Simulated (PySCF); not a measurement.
Gas-phase reaction: 6 SiH = Si₂H₆ + 4 Si

Computed with PySCF and rigid-rotor harmonic-oscillator thermochemistry at 1 bar. † marks an energy on the PBE0/def2-TZVP geometry and frequencies; other levels use their own. MP2 freezes the core. 6-31G* has spherical d functions here. Open shells (unrestricted): SiH (multiplicity 2, electronic degeneracy 4), Si (multiplicity 3, electronic degeneracy 9); the rest are closed-shell singlets. Spin-orbit splitting is ignored; it lowers the true energy and changes the entropy of SiH, Si. B3LYP is the form with VWN-RPA correlation. MP2 isn't extrapolated to the basis-set limit; its ΔH°(298 K) is -407.9 kJ in def2-SVP and -410.3 kJ in def2-TZVPP. The harmonic model lacks anharmonicity and excited electronic states, which grow with temperature; levels with a mode under 35 cm⁻¹ are left out. Internal rotation in Si₂H₆ is treated as a harmonic vibration of one conformer, which makes the entropy rough.

```
level              ΔE electronic, kJ  ΔH°(298 K), kJ  ΔS°(298 K), J/K  ΔG°(800 K), kJ
-----------------  -----------------  --------------  ---------------  --------------
B3LYP/6-31G*                    -361            -316             -243            -123
B3LYP/def2-TZVP†                -342            -298             -242            -106
MP2/def2-TZVPP†                 -454            -410             -242            -218
PBE0/def2-QZVP†                 -397            -353             -242            -161
r2SCAN/def2-TZVP†               -419            -375             -242            -183
```
ΔH° is lowest at MP2/def2-TZVPP† and highest at B3LYP/def2-TZVP†. No reference value is set beside these.
